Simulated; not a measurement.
CH4GeO, SMILES `[CH3][Ge][OH]` (lower singlet; C–Ge–O–H torsion 0°) (charge 0, multiplicity 1). This singlet lies 1.97 eV below the relaxed triplet at the level frozen-core CCSD(T)/cc-pVTZ // B3LYP-D3(BJ)/def2-TZVP.

Computed with frozen-core CCSD(T)/cc-pVDZ // B3LYP-D3(BJ)/def2-TZVP run with an electronic-structure code.

Input for the program:
```yaml
crystal:
  periodic: [false, false, false]
  atoms:
    - { symbol: C, position_ang: [-0.880129, 0.03456, -0.307284] }
    - { symbol: Ge, position_ang: [0.552119, -1.368994, -0.0588] }
    - { symbol: O, position_ang: [1.979887, -0.267666, -0.141031] }
    - { symbol: H, position_ang: [-1.883925, -0.392358, -0.28909] }
    - { symbol: H, position_ang: [-0.806136, 0.784941, 0.486317] }
    - { symbol: H, position_ang: [-0.735906, 0.543776, -1.265634] }
    - { symbol: H, position_ang: [1.774084, 0.665737, -0.272495] }
basis:
  gaussian: { orbitals: cc-pVDZ }
correlation:
  method: ccsd_t
```

Output:

```
Functional definition: HF
762 factors; integrals over basis functions are off by at most 1.4e-3 eV
mean field evaluation 1: about -59600.4155 eV, gradient 3.9e1 eV
mean field evaluation 2: about -59600.4546 eV, gradient 3.9e1 eV
mean field evaluation 4: about -59603.8142 eV, gradient 3.4e0 eV
mean field evaluation 8: about -59603.8672 eV, gradient 5.6e-4 eV
mean field evaluation 16: about -59603.8138 eV, gradient 2.7e-1 eV
mean field -59603.86723653 eV, -2190.4017199901 hartree, gradient 4.4e-6 eV, S^2 0.000000; 0 other end points of the search recorded, 0 dependent functions left out
11 core orbitals not correlated
reference -59603.86723653 eV, -2190.4017199901 hartree; 14, 14 occupied and 50, 50 virtual orbitals, 762 factors
second order -11.85284588 eV of doubles, -0.00000000 eV of singles
cycle   1  -12.26684638 eV  change   -4.1e-1 eV  update   1.0e-1
cycle   2  -12.62053139 eV  change   -3.5e-1 eV  update   3.3e-2
cycle   3  -12.73890572 eV  change   -1.2e-1 eV  update   2.2e-2
cycle   4  -12.73490312 eV  change    4.0e-3 eV  update   6.4e-3
cycle   5  -12.73292496 eV  change    2.0e-3 eV  update   3.1e-3
cycle   6  -12.73332336 eV  change   -4.0e-4 eV  update   1.1e-3
cycle   7  -12.73296794 eV  change    3.6e-4 eV  update   3.9e-4
cycle   8  -12.73298448 eV  change   -1.7e-5 eV  update   1.1e-4
cycle   9  -12.73302782 eV  change   -4.3e-5 eV  update   3.9e-5
cycle  10  -12.73301987 eV  change    7.9e-6 eV  update   1.5e-5
perturbative correction -0.36501317 eV, -0.0134139866 hartree
Total energy: -59616.96526957 eV, -2190.8830638263 hartree
```
